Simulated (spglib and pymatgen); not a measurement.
An unreduced description of a crystal follows.

```cif
data_EuGe2Ni2
_chemical_formula_sum 'Eu1 Ge2 Ni2'
_space_group_name_H-M_alt 'P 1'
_space_group_IT_number 1
_cell_length_a 5.80325
_cell_length_b 10.04926
_cell_length_c 5.80325
_cell_angle_alpha 149.978
_cell_angle_beta 41.439
_cell_angle_gamma 149.978
loop_
_space_group_symop_operation_xyz
  'x, y, z'
loop_
_atom_site_label
_atom_site_type_symbol
_atom_site_fract_x
_atom_site_fract_y
_atom_site_fract_z
_atom_site_occupancy
Eu1 Eu 0.29486 0.13202 0.90146 1
Ge1 Ge 0.29486 0.49675 0.90146 1
Ge2 Ge 0.29486 0.76729 0.90146 1
Ni1 Ni 0.79486 0.88202 0.40146 1
Ni2 Ni 0.79486 0.38202 0.40146 1
```

**Question.** Reduce this cell to its standard setting and name the space group.

**Answer.** Tetragonal, point group 4/mmm, Pearson symbol tI10; the primitive cell holds 5 atoms. Sites, in one of the equivalent choices of origin:

Space group I4/mmm (No. 139); a = 4.106 Å, b = 4.106 Å, c = 10.049 Å, α = 90.00°, β = 90.00°, γ = 90.00°

```csv
atom,site,symmetry,x,y,z
Eu,2a,4/mmm,0.0000,0.0000,0.0000
Ni,4d,-4m2,0.0000,0.5000,0.2500
Ge,4e,4mm,0.0000,0.0000,0.3647
```

Coordinates from mp-3333 of the Materials Project (computed, not measured). Worked out with spglib and pymatgen to 0.01 Å.
